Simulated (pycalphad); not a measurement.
Effect of Al content in Mg-Al-Cu

CALPHAD calculation (pycalphad, COST 507 light-alloy database (1999)), 1 atm. The database dates from 1999; later assessments differ in places, in temperatures and in the compounds included. Amounts are mole fractions of atoms.

| alloy | liquidus (°C) | first solid | solidus (°C) | phases at 217 °C |
|---|---|---|---|---|
| Mg-0.29Al-0.78Cu (at.%) | ___ | hcp | ___ | ___ |
| Mg-0.43Al-0.78Cu (at.%) | 641 | hcp | 491 | hcp 0.98, LAVES_C15 0.02 |
| Mg-0.58Al-0.78Cu (at.%) | 640 | hcp | 506 | hcp 0.98, LAVES_C15 0.01, LAVES_C36 0.01 |
| Mg-0.87Al-0.78Cu (at.%) | 639 | hcp | 521 | hcp 0.98, LAVES_C36 0.02 |

Q: Complete the blanks.

A: 
- Mg-0.29Al-0.78Cu (at.%), liquidus (°C): 642
- Mg-0.29Al-0.78Cu (at.%), solidus (°C): 481
- Mg-0.29Al-0.78Cu (at.%), phases at 217 °C: hcp 0.98, LAVES_C15 0.01, CUMG2 under 0.01

Database names, with the compositions (at.%) that they take in these runs: LAVES_C15: Cu 39-47 Mg 33 Al 19-27; CUMG2: Mg 67 Cu 33; LAVES_C36: Cu 32-38 Al 29-35 Mg 33.
